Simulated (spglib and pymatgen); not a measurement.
## Cs$_{3}$CdBr$_{5}$ in I4/mcm

Space group I4/mcm (No. 140); a = 9.6581 Å, b = 9.6581 Å, c = 15.9712 Å, α = 90.00°, β = 90.00°, γ = 90.00°

```
atom  site  symmetry       x       y       z
----  ----  --------  ------  ------  ------
Cs      8h      m.2m  0.1571  0.3429  0.0000
Cs      4a       422  0.0000  0.0000  0.2500
Cd      4b      -42m  0.0000  0.5000  0.2500
Br     16l       ..m  0.3491  0.1509  0.1506
Br      4c     4/m..  0.0000  0.0000  0.0000
```

Task: Describe the stacking of atomic layers parallel to (001) and the surface mesh of an ideal cut.

Result: Surface mesh 9.658 Å × 9.658 Å, angle 90.0°, area 93.28 Å². The stacking repeats (up to a lateral shift) every 7.986 Å. Layers (atoms within 0.1 Å grouped), per mesh:

```csv
layer,height (Å),atoms,formal charge,gap to next (Å)
1,0.00,Br4,-4,1.59
2,1.59,Cd2 Cs2,+6,1.59
3,3.18,Br4,-4,2.40
4,5.58,Br2 Cs4,+2,2.40
```

With formal charges Cs +1, Cd +2, Br -1: every repeat unit of whole layers carries a dipole, Tasker type III (polar); the ideal cut needs charge compensation.

The structure is the DFT-relaxed one (GGA, GGA+U or r2SCAN) of Materials Project entry mp-1188465. Worked out with spglib and pymatgen to 0.01 Å.
